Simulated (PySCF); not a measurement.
C2Br2ClF, SMILES BrC(Br)=C(Cl)F. Coordinates come from a PBE-D3(BJ)/def2-SVP optimisation. The structure was generated by enumeration, and PubChem lists no compound with its InChIKey, so it may never have been made.

Computed equilibrium geometry at PBE-D3(BJ)/def2-SVP (PySCF confirms it by a frequency run) as Cartesian coordinates in Å, and its point group:
point group Cs.
```xyz
6

F     -2.3985    -0.2676     0.0000
C     -1.1579    -0.7455     0.0000
Cl    -1.0800    -2.4615     0.0000
C     -0.0787     0.0780     0.0000
Br    -0.3324     1.9462     0.0000
Br     1.6857    -0.5674     0.0000
```
Charge 0, spin multiplicity 1.
